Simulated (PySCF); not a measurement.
Gas-phase reaction: 2 Ge3H8 + C3H6 (propylene) = 6 GeH3 + C3H4 (propyne)

Method: PySCF energies plus ideal-gas RRHO corrections (1 bar). † marks an energy on the PBE0/def2-TZVP geometry and frequencies; other levels use their own. 6-31G* has spherical d functions here. Open shells (unrestricted): GeH3 (multiplicity 2); the rest are closed-shell singlets. B3LYP is the form with VWN-RPA correlation. Ge: all electrons, no relativistic terms. GeH3: computed as isolated molecules; such fragments, hydroxides, amides, oligomers or adducts are transient or little studied in the gas. The harmonic model lacks anharmonicity and excited electronic states, which grow with temperature; levels with a mode under 35 cm⁻¹ are left out. Internal rotation in Ge3H8, C3H6 (propylene) is treated as a harmonic vibration of one conformer, which makes the entropy rough.

| level | ΔE electronic, kJ | ΔH°(298 K), kJ | ΔS°(298 K), J/K | ΔG°(2500 K), kJ |
|---|---|---|---|---|
| B3LYP/6-31G* | 1076 | 1014 | 584 | -326 |
| B3LYP/def2-TZVP† | 1056 | 997 | 587 | -350 |
| BLYP/def2-TZVP† | 1020 | 961 | 587 | -386 |
| PBE/def2-TZVP† | 1109 | 1050 | 587 | -298 |
| PBE0/def2-TZVP | 1120 | 1061 | 587 | -287 |
| r2SCAN/def2-TZVP† | 1098 | 1039 | 587 | -309 |
| ωB97X-V/def2-TZVP† | 1169 | 1110 | 587 | -238 |
ΔH° is lowest at BLYP/def2-TZVP† and highest at ωB97X-V/def2-TZVP†. No reference value is set beside these.
